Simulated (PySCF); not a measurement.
Gas-phase reaction: 2 CH₂F + C₃H₇ (n-propyl) = 2 CHF + 3 CH₃

Method: PySCF energies plus ideal-gas RRHO corrections (1 bar). † marks an energy on the PBE0/def2-TZVP geometry and frequencies; other levels use their own. MP2 freezes the core. 6-31G* has spherical d functions here. Open shells (unrestricted): CH₂F (multiplicity 2), C₃H₇ (n-propyl) (multiplicity 2), CH₃ (multiplicity 2); the rest are closed-shell singlets. B3LYP is the form with VWN-RPA correlation. No R ln 2 is added for the mirror-image form of C₃H₇ (n-propyl). CH₂F, CHF: computed as isolated molecules; such fragments, hydroxides, amides, oligomers or adducts are transient or little studied in the gas. MP2 isn't extrapolated to the basis-set limit; its ΔH°(298 K) is 739.8 kJ in def2-SVP and 729.8 kJ in def2-TZVPP. The harmonic model lacks anharmonicity and excited electronic states, which grow with temperature; levels with a mode under 35 cm⁻¹ are left out. Internal rotation in C₃H₇ (n-propyl) is treated as a harmonic vibration of one conformer, which makes the entropy rough.

```json
[
 {"level": "B3LYP/6-31G*", "ΔE electronic, kJ": "752", "ΔH°(298 K), kJ": "704", "ΔS°(298 K), J/K": "276", "ΔG°(800 K), kJ": "478"},
 {"level": "BLYP/def2-TZVP†", "ΔE electronic, kJ": "706", "ΔH°(298 K), kJ": "659", "ΔS°(298 K), J/K": "270", "ΔG°(800 K), kJ": "439"},
 {"level": "MP2/def2-SVP†", "ΔE electronic, kJ": "786", "ΔH°(298 K), kJ": "740", "ΔS°(298 K), J/K": "270", "ΔG°(800 K), kJ": "520"},
 {"level": "PBE/def2-SVP", "ΔE electronic, kJ": "811", "ΔH°(298 K), kJ": "765", "ΔS°(298 K), J/K": "273", "ΔG°(800 K), kJ": "543"},
 {"level": "PBE0/def2-SVP†", "ΔE electronic, kJ": "820", "ΔH°(298 K), kJ": "774", "ΔS°(298 K), J/K": "270", "ΔG°(800 K), kJ": "554"},
 {"level": "ωB97X-V/def2-TZVP†", "ΔE electronic, kJ": "761", "ΔH°(298 K), kJ": "714", "ΔS°(298 K), J/K": "270", "ΔG°(800 K), kJ": "494"}
]
```
ΔH° is lowest at BLYP/def2-TZVP† and highest at PBE0/def2-SVP†. No reference value is set beside these.
